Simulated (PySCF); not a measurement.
Gas-phase reaction: 2 Si(CH3)4 + 3 CH3SiH2 + C4H6 (butadiene) → 5 (CH3)3Si

Method: PySCF energies plus ideal-gas RRHO corrections (1 bar). † marks an energy on the PBE0/def2-TZVP geometry and frequencies; other levels use their own. CCSD(T) freezes the core. 6-31G* has spherical d functions here. Open shells (unrestricted): CH3SiH2 (multiplicity 2), (CH3)3Si (multiplicity 2); the rest are closed-shell singlets. B3LYP is the form with VWN-RPA correlation. CH3SiH2, (CH3)3Si: computed as isolated molecules; such fragments, hydroxides, amides, oligomers or adducts are transient or little studied in the gas. CCSD(T) isn't extrapolated to the basis-set limit. The harmonic model lacks anharmonicity and excited electronic states, which grow with temperature; levels with a mode under 35 cm⁻¹ are left out. Internal rotation in Si(CH3)4, CH3SiH2, C4H6 (butadiene), (CH3)3Si is treated as a harmonic vibration of one conformer, which makes the entropy rough.

ΔH° and ΔS° at 298 K: B3LYP/6-31G* 32 kJ, -103 J/K; BLYP/def2-TZVP† 50 kJ, -107 J/K; CCSD(T)/def2-SVP† 63 kJ, -107 J/K; M06-2X/def2-TZVP† -5 kJ, -107 J/K; PBE/def2-TZVP† -11 kJ, -107 J/K.

With the heat capacities included, give log10 K (1 bar) at 500, 800, 1600, 1800, 2500 K from B3LYP/6-31G*, BLYP/def2-TZVP†, CCSD(T)/def2-SVP†, M06-2X/def2-TZVP†, PBE/def2-TZVP†.


| T (K) | B3LYP/6-31G* | BLYP/def2-TZVP† | CCSD(T)/def2-SVP† | M06-2X/def2-TZVP† | PBE/def2-TZVP† |
|---|---|---|---|---|---|
| 500 | -8.6 | -10.7 | -12.0 | -5.0 | -4.3 |
| 800 | -7.3 | -8.7 | -9.5 | -5.1 | -4.6 |
| 1600 | -6.1 | -6.9 | -7.3 | -5.1 | -4.9 |
| 1800 | -6.0 | -6.6 | -7.0 | -5.0 | -4.9 |
| 2500 | -5.6 | -6.1 | -6.4 | -5.0 | -4.9 |
